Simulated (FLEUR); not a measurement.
# Collinear magnetic orders of FeGe with FLEUR

Wanted: the moments of FeGe and the energy of each order that was tried.

Calculated with FLEUR MaX-R8.1; PBE; all-electron FLAPW, Dirac cores, scalar-relativistic bands.

Most raw output is cut from this account.

The database entry behind the starting cell differs from later determinations by our own check (about 0.2 % short), so it need not match the best structure at ambient conditions.

## 1. Starting point

Symmetry: P2_13, No. 198, cubic system. The conventional cell has a = 4.689 Å, b = 4.689 Å, c = 4.689 Å, α = 90.00°, β = 90.00°, γ = 90.00°. Fe has 7 Ge at 2.38 to 2.64 Å nearest. Ge has 7 Fe at 2.38 to 2.64 Å nearest. Farther neighbours are not listed.

Coordinates:

```xyz
8
Lattice="4.6890 0.0000 0.0000 0.0000 4.6890 0.0000 0.0000 0.0000 4.6890" Properties=species:S:1:pos:R:3 pbc="T T T"
Fe    0.6330    0.6330    0.6330
Fe    1.7115    4.0560    2.9775
Fe    2.9775    1.7115    4.0560
Fe    4.0560    2.9775    1.7115
Ge    3.9481    3.9481    3.9481
Ge    3.0854    0.7409    1.6036
Ge    1.6036    3.0854    0.7409
Ge    0.7409    1.6036    3.0854
```

## 2. Order 1, typed as ferro ++++

The parallel start comes first: it shows whether parallel moments hold.

inpgen writes inp.xml from crystal.txt; cutoffs, mixing, functional, smearing and local orbitals are then set in the file. The k list default-1 (kpts.xml, not shown) is a Γ-centred 8×8×8 mesh; where the ranks do not divide the number of points, some are split in two of half the weight.

inp.xml reads:

```
<?xml version="1.0" encoding="UTF-8" standalone="no"?>
<fleurInput fleurInputVersion="0.39">
   <comment>
      FeGe
   </comment>
   <calculationSetup>
      <cutoffs Kmax="3.74" Gmax="11.2" GmaxXC="11.2" numbands="0"/>
      <scfLoop itmax="90" minDistance="0.00002" maxIterBroyd="15" imix="Anderson" alpha="0.05" precondParam="0.0" spinf="2.0" sdNocoIR="T"/>
      <coreElectrons ctail="T" frcor="F" kcrel="0" coretail_lmax="0"/>
      <xcFunctional name="pbe" relativisticCorrections="F"/>
      <magnetism jspins="2"/>
      <soc l_soc="F" theta="0.0" phi="0.0" spav="F"/>
      <expertModes spex="0" secvar="F"/>
      <geometryOptimization l_f="F" forcealpha="1.0" forcemix="BFGS" epsdisp="0.00001" epsforce="0.00001"/>
      <ldaU l_linMix="F" mixParam="0.05" spinf="1.0"/>
   </calculationSetup>
   <cell>
      <bzIntegration valenceElectrons="120.0" mode="hist" fermiSmearingEnergy="0.00183747">
         <kPointListSelection listName="default-1"/>
         <xi:include xmlns:xi="http://www.w3.org/2001/XInclude" href="kpts.xml"> </xi:include>
      </bzIntegration>
      <xi:include xmlns:xi="http://www.w3.org/2001/XInclude" href="sym.xml"> </xi:include>
      <bulkLattice scale="1.0">
         <bravaisMatrix>
            <row-1>    8.8609257982493990     0.0000000000000000     0.0000000000000000</row-1>
            <row-2>    0.0000000000000000     8.8609257982493990     0.0000000000000000</row-2>
            <row-3>    0.0000000000000000     0.0000000000000000     8.8609257982493990</row-3>
         </bravaisMatrix>
      </bulkLattice>
   </cell>
   <atomSpecies>
      <species name="Iron (Fe) 2.800" element="Fe" atomicNumber="26">
         <mtSphere radius="2.19" gridPoints="725" logIncrement="0.017"/>
         <atomicCutoffs lmax="8" lnonsphr="6"/>
         <electronConfig flipSpins="F">
            <coreConfig>(1s1/2) (2s1/2) (2p1/2) (2p3/2)</coreConfig>
            <valenceConfig>(3s1/2) (3p1/2) (3p3/2) (4s1/2) (3d3/2) (3d5/2)</valenceConfig>
            <stateOccupation state="(3d3/2)" spinUp="1.4" spinDown="1.0"/>
            <stateOccupation state="(3d5/2)" spinUp="3.0" spinDown="0.6"/>
         </electronConfig>
         <energyParameters s="4" p="4" d="3" f="4"/>
         <lo type="SCLO" l="0" n="3" eDeriv="0"/>
         <lo type="SCLO" l="1" n="3" eDeriv="0"/>
      </species>
      <species name="Germanium (Ge)" element="Ge" atomicNumber="32">
         <mtSphere radius="2.19" gridPoints="725" logIncrement="0.017"/>
         <atomicCutoffs lmax="8" lnonsphr="6"/>
         <electronConfig flipSpins="F">
            <coreConfig>(1s1/2) (2s1/2) (2p1/2) (2p3/2) (3s1/2) (3p1/2) (3p3/2)</coreConfig>
            <valenceConfig>(4s1/2) (3d3/2) (3d5/2) (4p1/2) (4p3/2)</valenceConfig>
            <stateOccupation state="(4p1/2)" spinUp="0.333333" spinDown="0.333333"/>
            <stateOccupation state="(4p3/2)" spinUp="0.666667" spinDown="0.666667"/>
         </electronConfig>
         <energyParameters s="4" p="4" d="3" f="4"/>
      </species>
   </atomSpecies>
   <atomGroups>
      <atomGroup species="Iron (Fe) 2.800">
         <relPos label="                   1">.1350000000 .1350000000 .1350000000</relPos>
         <relPos label="                   2">.3650000000 -.1350000000 -.3650000000</relPos>
         <relPos label="                   3">-.3650000000 .3650000000 -.1350000000</relPos>
         <relPos label="                   4">-.1350000000 -.3650000000 .3650000000</relPos>
         <force calculate="T" relaxXYZ="TTT"/>
      </atomGroup>
      <atomGroup species="Germanium (Ge)">
         <relPos label="                   5">-.1580000000 -.1580000000 -.1580000000</relPos>
         <relPos label="                   6">-.3420000000 .1580000000 .3420000000</relPos>
         <relPos label="                   7">.3420000000 -.3420000000 .1580000000</relPos>
         <relPos label="                   8">.1580000000 .3420000000 -.3420000000</relPos>
         <force calculate="T" relaxXYZ="TTT"/>
      </atomGroup>
   </atomGroups>
   <output dos="F" band="F" slice="F">
      <bandDOS minEnergy="-.5*Htr" maxEnergy="0.5*Htr" sigma="0.015" storeEVData="T"/>
      <plotting iplot="0" polar="F">
         <plot TwoD="T" vec1="  1.0  0.0  0.0" vec2="  0.0  1.0  0.0" vec3="  0.0  0.0  1.0" zero="  0.0  0.0  0.0" file="plot"/>
      </plotting>
      <moessbauerParams electricFieldGradient="F" isomerShift="F" coreHyperfine="F" valenceHyperfine="F"/>
   </output>
</fleurInput>
```

crystal.txt reads:

```
FeGe
&input film=F cartesian=F /
4.68900000000  0.00000000000  0.00000000000
0.00000000000  4.68900000000  0.00000000000
0.00000000000  0.00000000000  4.68900000000
1.8897261246
1.0 1.0 1.0

8
26 0.13500000000  0.13500000000  0.13500000000 : 2.800
26 0.36500000000  0.86500000000  0.63500000000 : 2.800
26 0.63500000000  0.36500000000  0.86500000000 : 2.800
26 0.86500000000  0.63500000000  0.36500000000 : 2.800
32 0.84200000000  0.84200000000  0.84200000000
32 0.65800000000  0.15800000000  0.34200000000
32 0.34200000000  0.65800000000  0.15800000000
32 0.15800000000  0.34200000000  0.65800000000

&kpt div1=8 div2=8 div3=8 gamma=T /
```

Launch:

```console
> OMP_NUM_THREADS=1 inpgen -f crystal.txt > inpgen.log  # inp.xml is then edited as shown
> OMP_NUM_THREADS=1 mpirun -n 4 fleur_MPI > fleur.log
```

The job ended after 6.9 min (4 MPI ranks of Arm Neoverse V1, shared host; peak memory 0.38 GiB).

Spin moment in the muffin-tin sphere by atom:

| atom | spin moment in the muffin-tin sphere (μB) |
| --- | --- |
| Fe1 | 1.22 |
| Fe2 | 1.22 |
| Fe3 | 1.22 |
| Fe4 | 1.22 |
| Ge5 | -0.07 |
| Ge6 | -0.07 |
| Ge7 | -0.07 |
| Ge8 | -0.07 |

Numbers from this step:

```yaml
free_energy: -367015.0743 eV
program_s_band_gap_on_this_mesh_in_a_metal_only_a_level_spacing: 3.58e-4 eV
magnetization: 4.376 μB
final_state: ferromagnetic, with opposed induced moments
```

After 29 cycles the largest moment stands at 1.22 μB.

## 3. Start 2: antiferro ++--

An opposed order shows whether neighbours prefer unlike signs.

inp.xml: that of step 2 with these lines changed.

```diff
@@ -44,2 +44,15 @@
       </species>
+      <species name="Iron (Fe) -2.800" element="Fe" atomicNumber="26">
+         <mtSphere radius="2.19" gridPoints="725" logIncrement="0.017"/>
+         <atomicCutoffs lmax="8" lnonsphr="6"/>
+         <electronConfig flipSpins="F">
+            <coreConfig>(1s1/2) (2s1/2) (2p1/2) (2p3/2)</coreConfig>
+            <valenceConfig>(3s1/2) (3p1/2) (3p3/2) (4s1/2) (3d3/2) (3d5/2)</valenceConfig>
+            <stateOccupation state="(3d3/2)" spinUp="1.0" spinDown="1.4"/>
+            <stateOccupation state="(3d5/2)" spinUp="0.6" spinDown="3.0"/>
+         </electronConfig>
+         <energyParameters s="4" p="4" d="3" f="4"/>
+         <lo type="SCLO" l="0" n="3" eDeriv="0"/>
+         <lo type="SCLO" l="1" n="3" eDeriv="0"/>
+      </species>
       <species name="Germanium (Ge)" element="Ge" atomicNumber="32">
@@ -60,2 +73,5 @@
          <relPos label="                   2">.3650000000 -.1350000000 -.3650000000</relPos>
+         <force calculate="T" relaxXYZ="TTT"/>
+      </atomGroup>
+      <atomGroup species="Iron (Fe) -2.800">
          <relPos label="                   3">-.3650000000 .3650000000 -.1350000000</relPos>
@@ -67,2 +83,5 @@
          <relPos label="                   6">-.3420000000 .1580000000 .3420000000</relPos>
+         <force calculate="T" relaxXYZ="TTT"/>
+      </atomGroup>
+      <atomGroup species="Germanium (Ge)">
          <relPos label="                   7">.3420000000 -.3420000000 .1580000000</relPos>
```

crystal.txt: that of step 2 with these lines changed.

```diff
@@ -11,4 +11,4 @@
 26 0.36500000000  0.86500000000  0.63500000000 : 2.800
-26 0.63500000000  0.36500000000  0.86500000000 : 2.800
-26 0.86500000000  0.63500000000  0.36500000000 : 2.800
+26 0.63500000000  0.36500000000  0.86500000000 : -2.800
+26 0.86500000000  0.63500000000  0.36500000000 : -2.800
 32 0.84200000000  0.84200000000  0.84200000000
```

It took 34 min on 4 MPI ranks; peak memory 0.96 GiB; 2.3 h of CPU time.

Spin moment in the muffin-tin sphere by atom:

| atom | spin moment in the muffin-tin sphere (μB) |
| --- | --- |
| Fe1 | 1.08 |
| Fe2 | 1.08 |
| Fe3 | -1.08 |
| Fe4 | -1.08 |
| Ge5 | 0.01 |
| Ge6 | 0.01 |
| Ge7 | -0.01 |
| Ge8 | -0.01 |

This step gave:

* free energy: -367014.8517 eV
* program's band gap on this mesh (in a metal only a level spacing): 0.006351 eV
* magnetization: 0 μB
* final state: antiferromagnetic

It lies 55.7 meV a seeded atom over the first start, and its largest moment is 1.08 μB against 1.22 μB.

## 4. Order 3, typed as ferri +++-

Another pattern of signs weighs the neighbour shells otherwise.

inp.xml: that of step 3 with these lines changed.

```diff
@@ -73,2 +73,3 @@
          <relPos label="                   2">.3650000000 -.1350000000 -.3650000000</relPos>
+         <relPos label="                   3">-.3650000000 .3650000000 -.1350000000</relPos>
          <force calculate="T" relaxXYZ="TTT"/>
@@ -76,3 +77,2 @@
       <atomGroup species="Iron (Fe) -2.800">
-         <relPos label="                   3">-.3650000000 .3650000000 -.1350000000</relPos>
          <relPos label="                   4">-.1350000000 -.3650000000 .3650000000</relPos>
@@ -83,2 +83,3 @@
          <relPos label="                   6">-.3420000000 .1580000000 .3420000000</relPos>
+         <relPos label="                   7">.3420000000 -.3420000000 .1580000000</relPos>
          <force calculate="T" relaxXYZ="TTT"/>
@@ -86,3 +87,2 @@
       <atomGroup species="Germanium (Ge)">
-         <relPos label="                   7">.3420000000 -.3420000000 .1580000000</relPos>
          <relPos label="                   8">.1580000000 .3420000000 -.3420000000</relPos>
```

crystal.txt: that of step 3 with these lines changed.

```diff
@@ -11,3 +11,3 @@
 26 0.36500000000  0.86500000000  0.63500000000 : 2.800
-26 0.63500000000  0.36500000000  0.86500000000 : -2.800
+26 0.63500000000  0.36500000000  0.86500000000 : 2.800
 26 0.86500000000  0.63500000000  0.36500000000 : -2.800
```

Run time: 38 min. Hardware: 4 MPI ranks; peak memory 0.71 GiB.

The run stopped without converging, so none of its numbers is a property of the system.

After 90 cycles the density distance stands at 1.4 me/bohr³, above the threshold of 2e-05.

## 5. Order 4, typed as no spin polarisation

Without spin polarisation no moment can form, so the difference from the other runs is what forming moments gains.

inp.xml: that of step 4 with these lines changed.

```diff
@@ -10,3 +10,3 @@
       <xcFunctional name="pbe" relativisticCorrections="F"/>
-      <magnetism jspins="2"/>
+      <magnetism jspins="1"/>
       <soc l_soc="F" theta="0.0" phi="0.0" spav="F"/>
@@ -31,3 +31,3 @@
    <atomSpecies>
-      <species name="Iron (Fe) 2.800" element="Fe" atomicNumber="26">
+      <species name="Iron (Fe)" element="Fe" atomicNumber="26">
          <mtSphere radius="2.19" gridPoints="725" logIncrement="0.017"/>
@@ -37,17 +37,4 @@
             <valenceConfig>(3s1/2) (3p1/2) (3p3/2) (4s1/2) (3d3/2) (3d5/2)</valenceConfig>
-            <stateOccupation state="(3d3/2)" spinUp="1.4" spinDown="1.0"/>
-            <stateOccupation state="(3d5/2)" spinUp="3.0" spinDown="0.6"/>
-         </electronConfig>
-         <energyParameters s="4" p="4" d="3" f="4"/>
-         <lo type="SCLO" l="0" n="3" eDeriv="0"/>
-         <lo type="SCLO" l="1" n="3" eDeriv="0"/>
-      </species>
-      <species name="Iron (Fe) -2.800" element="Fe" atomicNumber="26">
-         <mtSphere radius="2.19" gridPoints="725" logIncrement="0.017"/>
-         <atomicCutoffs lmax="8" lnonsphr="6"/>
-         <electronConfig flipSpins="F">
-            <coreConfig>(1s1/2) (2s1/2) (2p1/2) (2p3/2)</coreConfig>
-            <valenceConfig>(3s1/2) (3p1/2) (3p3/2) (4s1/2) (3d3/2) (3d5/2)</valenceConfig>
-            <stateOccupation state="(3d3/2)" spinUp="1.0" spinDown="1.4"/>
-            <stateOccupation state="(3d5/2)" spinUp="0.6" spinDown="3.0"/>
+            <stateOccupation state="(3d3/2)" spinUp="1.200000" spinDown="1.200000"/>
+            <stateOccupation state="(3d5/2)" spinUp="1.800000" spinDown="1.800000"/>
          </electronConfig>
@@ -70,3 +57,3 @@
    <atomGroups>
-      <atomGroup species="Iron (Fe) 2.800">
+      <atomGroup species="Iron (Fe)">
          <relPos label="                   1">.1350000000 .1350000000 .1350000000</relPos>
@@ -74,5 +61,2 @@
          <relPos label="                   3">-.3650000000 .3650000000 -.1350000000</relPos>
-         <force calculate="T" relaxXYZ="TTT"/>
-      </atomGroup>
-      <atomGroup species="Iron (Fe) -2.800">
          <relPos label="                   4">-.1350000000 -.3650000000 .3650000000</relPos>
@@ -84,5 +68,2 @@
          <relPos label="                   7">.3420000000 -.3420000000 .1580000000</relPos>
-         <force calculate="T" relaxXYZ="TTT"/>
-      </atomGroup>
-      <atomGroup species="Germanium (Ge)">
          <relPos label="                   8">.1580000000 .3420000000 -.3420000000</relPos>
```

crystal.txt: that of step 4 with these lines changed.

```diff
@@ -9,6 +9,6 @@
 8
-26 0.13500000000  0.13500000000  0.13500000000 : 2.800
-26 0.36500000000  0.86500000000  0.63500000000 : 2.800
-26 0.63500000000  0.36500000000  0.86500000000 : 2.800
-26 0.86500000000  0.63500000000  0.36500000000 : -2.800
+26 0.13500000000  0.13500000000  0.13500000000
+26 0.36500000000  0.86500000000  0.63500000000
+26 0.63500000000  0.36500000000  0.86500000000
+26 0.86500000000  0.63500000000  0.36500000000
 32 0.84200000000  0.84200000000  0.84200000000
```

Wall time 2 min (4 MPI ranks); peak memory 0.3 GiB.

Read from the output:

```yaml
free_energy: -367014.7796 eV
program_s_band_gap_on_this_mesh_in_a_metal_only_a_level_spacing: 0.08560 eV
final_state: non-magnetic (no spin polarisation)
```

It lies 73.7 meV a seeded atom over the first start.

## 6. The states side by side

Free energies are divided by the number of seeded atoms.

Orders:

| start | final state | typed order kept | energy over the lowest (meV a seeded atom) | largest sphere moment (μB) | net moment (μB a primitive cell) | mesh matched | CPU time (s) |
| --- | --- | --- | --- | --- | --- | --- | --- |
| ferro ++++ | ferromagnetic, with opposed induced moments | yes | 0 | 1.222 | 4.376 | yes | 1662 |
| antiferro ++-- | antiferromagnetic | yes | 55.65 | 1.081 | 0 | yes | 8121 |
| no spin polarisation | non-magnetic | - | 73.68 | 0 | 0 | yes | 480.8 |

## 7. Results

```json
{
  "lowest state found": "ferromagnetic (typed ferro ++++)",
  "largest site spin moment": "1.22 μB",
  "next finished state": "antiferromagnetic, 55.7 meV a seeded atom higher",
  "energy gained by spin polarisation": "73.7 meV a seeded atom"
}
```

The lowest state found is ferromagnetic, reached from the start ferro ++++, with moments up to 1.22 μB. The next finished state costs 56 meV a seeded atom. 1 start gave no converged result and is missing from the ranking; where cut off, the energy had nearly settled 27 meV a seeded atom over the lowest. Only 4 starts were tried; other patterns of signs, canted and longer-period orders were not. With 4 seeded atoms in the first cell, sign patterns within that cell may remain untried.

[Logs and program files are shortened in this print: banners, set-up blocks, solver, clock and traceback lines can be left out without a mark of their own.]

[Logs are printed without paths, hosts, clocks, repeated set-up lines and the standing remarks that a program may print on its own settings, such as how far it seeks lower states.]

[Hosts, paths, dates, database ids (printed as entryN), source tags and the programs' standing remarks are cut or masked in the printed files.]

[Where a cell is said to come from a database of computed structures, the database is the Materials Project.]
